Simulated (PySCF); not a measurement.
Gas-phase reaction: BH3 + BCl2 + H → 2 BH2Cl

Method: PySCF energies plus ideal-gas RRHO corrections (1 bar). † marks an energy on the PBE0/def2-TZVP geometry and frequencies. MP2 freezes the core. Open shells (unrestricted): BCl2 (multiplicity 2), H (multiplicity 2); the rest are closed-shell singlets. BH2Cl: computed as isolated molecules; such fragments, hydroxides, amides, oligomers or adducts are transient or little studied in the gas. MP2 isn't extrapolated to the basis-set limit.

LDA/def2-TZVP† gives ΔH°(298 K) = -468 kJ.

What do MP2/def2-TZVPP†, r2SCAN/def2-TZVP†, BLYP/def2-TZVP† give?

MP2/def2-TZVPP†: -434 kJ; r2SCAN/def2-TZVP†: -422 kJ; BLYP/def2-TZVP†: -434 kJ. For scale, ΔH°(298 K) is -468 kJ at this level, -452 kJ at ωB97M-V/def2-TZVP†, and runs from -533 to -358 kJ over the 20 levels computed.
